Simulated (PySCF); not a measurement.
Gas-phase reaction: 4 CH₄ + C₂H₂ (acetylene) → 6 CH₃

Energies from PySCF, thermal terms from the rigid-rotor harmonic-oscillator model, ideal gas at 1 bar. The comparison is the NASA 1993 polynomial table, which mixes measured and estimated data. † marks an energy on the PBE0/def2-TZVP geometry and frequencies; other levels use their own. CCSD(T) freezes the core. 6-31G* has spherical d functions here. Open shells (unrestricted): CH₃ (multiplicity 2); the rest are closed-shell singlets. CCSD(T) isn't extrapolated to the basis-set limit.

Levels: a) CCSD(T)/def2-SVP†; b) ωB97M-V/def2-TZVP†; c) LDA/def2-TZVP†; d) HF/6-31G*; e) PBE0/def2-TZVP.

### Question
Order the levels by the distance of their ΔH°(298 K) from the table for this reaction, closest first.

### Answer
b (-6 kJ), a (-39 kJ), e (-69 kJ), c (+136 kJ), d (-385 kJ)

The table gives 952 kJ. The order holds for this reaction alone, and for the 1993 entries, some of which have been revised since.
